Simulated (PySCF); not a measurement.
Gas-phase reaction: SiCl3OH + 2 SiH2Cl2 ⇌ 3 SiCl + 4 HCl + OH

Computed with PySCF and rigid-rotor harmonic-oscillator thermochemistry at 1 bar. † marks an energy on the PBE0/def2-TZVP geometry and frequencies; other levels use their own. CCSD(T) freezes the core. 6-31G* has spherical d functions here. Open shells (unrestricted): SiCl (multiplicity 2), OH (multiplicity 2); the rest are closed-shell singlets. Spin-orbit splitting is ignored; it lowers the true energy and changes the entropy of SiCl, OH. SiCl3OH: computed as isolated molecules; such fragments, hydroxides, amides, oligomers or adducts are transient or little studied in the gas. CCSD(T) isn't extrapolated to the basis-set limit.

| level | ΔH°(298 K), kJ |
|---|---|
| CCSD(T)/def2-SVP† | [?] |
| HF/6-31G* | 1316 |
| HF/def2-TZVP† | 1343 |
| PBE/def2-SVP | [?] |
| PBE/def2-TZVP† | [?] |
| PBE0/def2-SVP† | 1530 |
| r2SCAN/def2-TZVP† | [?] |
| LDA/def2-TZVP† | 1728 |

### Question
Complete the blanks.

### Answer

- CCSD(T)/def2-SVP†, ΔH°(298 K), kJ: 1447
- PBE/def2-SVP, ΔH°(298 K), kJ: 1513
- PBE/def2-TZVP†, ΔH°(298 K), kJ: 1509
- r2SCAN/def2-TZVP†, ΔH°(298 K), kJ: 1598
